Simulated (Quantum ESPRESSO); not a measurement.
# Magnetic state of ZnFe from several starts, part 2 of 2

Wanted: the moments of ZnFe and the energy of each order that was tried.

Quantum ESPRESSO 7.5; PBE; plane waves with GBRV 1.5 PBE potentials, no spin-orbit coupling.

So far, absolute magnetization (μB): step 2 (run 1, typed as ferro +) 2.65.

### Step 5. Start 4: antiferro q=(0,1/2,0) +−

The cell is doubled to 4 atoms to hold this order.

pw.py

```python
from ase import Atoms
from ase.calculators.espresso import Espresso, EspressoProfile

atoms = Atoms(['Zn', 'Zn', 'Fe', 'Fe'],
    cell=[[2.54160215, 0.0, 0.0],
         [0.0, 5.0832043, 0.0],
         [0.0, 0.0, 3.87015134]],
    scaled_positions=[[0.5, 0.25, 0.5],
         [0.5, 0.75, 0.5],
         [0.0, 0.0, 0.0],
         [0.0, 0.5, 0.0]],
    pbc=True,
    magmoms=[0.0, 0.0, 2.8, -2.8])
input_data = {
    'control': {'calculation': 'scf', 'prefix': 'pwscf', 'outdir': './tmp', 'disk_io': 'nowf'},
    'system': {'ecutwfc': 40.0, 'ecutrho': 280.0, 'nbnd': 46, 'occupations': 'smearing', 'smearing': 'fd', 'degauss': 0.00734986, 'nspin': 2},
    'electrons': {'conv_thr': 8e-09, 'electron_maxstep': 150, 'mixing_beta': 0.3},
}
atoms.calc = Espresso(
    profile=EspressoProfile(command='mpirun -n 2 pw.x -nk 2', pseudo_dir='pseudo'),
    pseudopotentials={'Zn': 'zn_pbe_v1.uspp.F.UPF', 'Fe': 'fe_pbe_v1.5.uspp.F.UPF'},
    input_data=input_data,
    kpts=(10, 5, 10),
    koffset=(0, 0, 0))
energy = atoms.get_potential_energy(force_consistent=True)
print(f'free energy: {energy:.6f} eV')
print('site moments (muB):', atoms.get_magnetic_moments().round(3))
```

Command:

```sh
$ OMP_NUM_THREADS=1 python3 pw.py > pw.log
```

The log of the run:

```text
     [... lines left out ...]
free energy: -19371.237461 eV
site moments (muB): [-0.    -0.     2.243 -2.243]
--- espresso.pwo ---
Program PWSCF v.7.5 starts
     [... lines left out ...]
     number of atoms/cell      =            4
     [... lines left out ...]
     number of electrons       =        72.00
     number of Kohn-Sham states=           46
     kinetic-energy cutoff     =      40.0000  Ry
     charge density cutoff     =     280.0000  Ry
     scf convergence threshold =      8.0E-09
     [... lines left out ...]
      8 Sym. Ops., with inversion, found
     [... lines left out ...]
     number of k points=   108  Fermi-Dirac smearing, width (Ry)=  0.0073
     [... lines left out ...]
     iteration # 19     ecut=    40.00 Ry     beta= 0.30
     [... lines left out ...]
     Magnetic moment per site  (integrated on atomic sphere of radius R)
     atom   1 (R=0.413)  charge= 18.6278  magn= -0.0000
     atom   2 (R=0.413)  charge= 18.6278  magn= -0.0000
     atom   3 (R=0.412)  charge= 14.5054  magn=  2.2427
     atom   4 (R=0.412)  charge= 14.5054  magn= -2.2427
     [... lines left out ...]
     the Fermi energy is    16.6280 ev
!    total energy              =   -1423.75981735 Ry
     estimated scf accuracy    <          6.7E-09 Ry
     smearing contrib. (-TS)   =      -0.01252340 Ry
     [... lines left out ...]
     total magnetization       =    -0.00 Bohr mag/cell
     absolute magnetization    =     4.77 Bohr mag/cell
     convergence has been achieved in  19 iterations
```

It took 3.2 min on 2 MPI ranks of Arm Neoverse V1, shared host; peak memory 0.51 GiB; 6.3 min of CPU time.

This step gave:

- smearing term TS: 0.1704 eV
- magnetization: 0 μB
- absolute magnetization: 4.774 μB
- final state: antiferromagnetic
- largest moment: 2.243 μB

### Step 6. Start 5: no spin polarisation

pw.py

```python
from ase import Atoms
from ase.calculators.espresso import Espresso, EspressoProfile

atoms = Atoms(['Zn', 'Fe'],
    cell=[[2.54160215, 0.0, 0.0],
         [0.0, 2.54160215, 0.0],
         [0.0, 0.0, 3.87015134]],
    scaled_positions=[[0.5, 0.5, 0.5],
         [0.0, 0.0, 0.0]],
    pbc=True)
input_data = {
    'control': {'calculation': 'scf', 'prefix': 'pwscf', 'outdir': './tmp', 'disk_io': 'nowf'},
    'system': {'ecutwfc': 40.0, 'ecutrho': 280.0, 'nbnd': 25, 'occupations': 'smearing', 'smearing': 'fd', 'degauss': 0.00734986},
    'electrons': {'conv_thr': 4e-09, 'electron_maxstep': 150, 'mixing_beta': 0.3},
}
atoms.calc = Espresso(
    profile=EspressoProfile(command='mpirun -n 2 pw.x -nk 2', pseudo_dir='pseudo'),
    pseudopotentials={'Zn': 'zn_pbe_v1.uspp.F.UPF', 'Fe': 'fe_pbe_v1.5.uspp.F.UPF'},
    input_data=input_data,
    kpts=(10, 10, 10),
    koffset=(0, 0, 0))
energy = atoms.get_potential_energy(force_consistent=True)
print(f'free energy: {energy:.6f} eV')
```

Command:

```sh
$ OMP_NUM_THREADS=1 python3 pw.py > pw.log
```

The log of the run:

```text
     [... lines left out ...]
free energy: -9685.254165 eV
--- espresso.pwo ---
Program PWSCF v.7.5 starts
     [... lines left out ...]
     number of atoms/cell      =            2
     [... lines left out ...]
     number of electrons       =        36.00
     number of Kohn-Sham states=           25
     kinetic-energy cutoff     =      40.0000  Ry
     charge density cutoff     =     280.0000  Ry
     scf convergence threshold =      4.0E-09
     [... lines left out ...]
     16 Sym. Ops., with inversion, found
     [... lines left out ...]
     number of k points=   126  Fermi-Dirac smearing, width (Ry)=  0.0073
     [... lines left out ...]
     iteration # 19     ecut=    40.00 Ry     beta= 0.30
     [... lines left out ...]
     the Fermi energy is    16.3481 ev
!    total energy              =    -711.85311359 Ry
     estimated scf accuracy    <          3.4E-09 Ry
     smearing contrib. (-TS)   =      -0.01134720 Ry
     [... lines left out ...]
     convergence has been achieved in  19 iterations
```

The job ended after 22 s (2 MPI ranks; peak memory 0.25 GiB).

This step gave:

| Property | Result |
| --- | --- |
| smearing term TS | 0.1544 eV |
| final state | non-magnetic (no spin polarisation) |

### Step 7. The states side by side

An order is kept where moments of 0.15 μB or more survive with the typed signs; meshes match where a doubled cell samples the same k points as the first cell.

Orders:

```
                       start        final state  typed order kept  energy over the lowest (meV a seeded atom)  largest site moment (μB)  net moment (μB a cell of the first run)  mesh matched  CPU time (s)
                     ferro +      ferromagnetic               yes                                           0                     2.449                                     2.36           yes         76.12
  antiferro q=(0,1/2,1/2) +-  antiferromagnetic               yes                                       285.4                     2.192                                        0           yes         407.6
antiferro q=(1/2,1/2,1/2) +-  antiferromagnetic               yes                                       482.2                     1.823                                        0           yes         428.5
    antiferro q=(0,1/2,0) +-  antiferromagnetic               yes                                       281.2                     2.243                                        0           yes         379.8
        no spin polarisation       non-magnetic                 -                                       645.7                         0                                        0           yes         44.03
```

### Step 8. Results

```
lowest state found      : ferromagnetic (from ferro +)
largest site moment     : 2.45 μB
next state with moments : antiferromagnetic, 281 meV a seeded atom higher
state without moments   : 646 meV a seeded atom higher
```

What this shows: This is the lowest of 5 collinear or spinless starts, no proof of the ground state. Energies are free energies at an electronic temperature of 1160 K, which lowers moments and differences where the moments are itinerant.

[Logs and program files are shortened in this print: banners, set-up blocks, solver, clock and traceback lines can be left out without a mark of their own.]

[Logs are printed without paths, hosts, clocks, repeated set-up lines and the standing remarks that a program may print on its own settings, such as how far it seeks lower states.]

[Hosts, paths, dates, database ids (printed as entryN), source tags and the programs' standing remarks are cut or masked in the printed files.]

[Where a cell is said to come from a database of computed structures, the database is the Materials Project.]
